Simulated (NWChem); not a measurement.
|  | SMILES | formula | geometry optimised at |
|---|---|---|---|
| A | [SiH]I | SiHI, singlet | PBE0-D3(BJ)/def2-TZVP |
| B | [SiH3]O | SiH4O | PBE0/def2-SVP |
| C | Cl[SiH]1N=CC=N1 | C2H3ClN2Si | PBE0/def2-SVP |
| D | [CH3][W](=[O])(=[O])[F] | CH3FO2W | PBE0/def2-SVP |

Task: Rank by dipole moment, lowest first, as NWChem gives it at B97-2/def2-SVP; def2 core potentials past Kr. Flexible species stand in one conformer each, which need not be the lowest.

Result: A (0.88 D), B (1.39 D), C (2.12 D), D (3.00 D)
